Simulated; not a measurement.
Candidate structures and what became of them. [silole]+. Multiplicity 2 throughout.

Atoms are numbered as in this geometry, which each start damages in one way:

```xyz
11

C     -1.0271     0.7864    -0.3636
C      0.2123     1.2785    -0.2624
Si     1.3907    -0.0987     0.2661
C     -0.0753    -1.2882     0.2886
C     -1.1857    -0.6293    -0.0597
H     -1.8928     1.3682    -0.6512
H      0.4427     2.3119    -0.4642
H      1.9868     0.1174     1.5842
H      2.3939    -0.4284    -0.7460
H     -0.0783    -2.3378     0.5339
H     -2.1672    -1.0800    -0.1256
```
Charge +1, spin multiplicity 2.

Calculation: PBE0/def2-TZVP, unrestricted.

```csv
,start,first stationary point,final structure,point group,ΔE (kcal/mol)
A,positions of C2 and Si3 exchanged,minimum,"lost C–C, C–H, Si–C, Si–H …; formed C–Si, C–C, C–H, C–H … (bonds: 3 C–C, 5 C–H, 2 C–Si, 1 H–Si)",Cs,0.0
B,all coordinates scaled by 1.25,minimum,same bonds,C2v,14.9
C,bond C4-H10 stretched by 0.5 A,minimum,same bonds,C2v,14.9
D,"every atom displaced at random, sigma 0.10 A",minimum,same bonds,C2v,14.9
E,all coordinates scaled by 0.88,minimum,same bonds,C2v,14.9
```

ΔE is the electronic energy of the final structure above the lowest one found. Bonds are judged by distance (1.2 times the sum of covalent radii, 1.32 for bridging hydrogen, 1.5 where pieces are held stiffly; atoms across a flat four-ring of two O, N, S or halogen bridges, and doubly bridged s-block atoms, are not joined). These are local relaxations, not a global search.
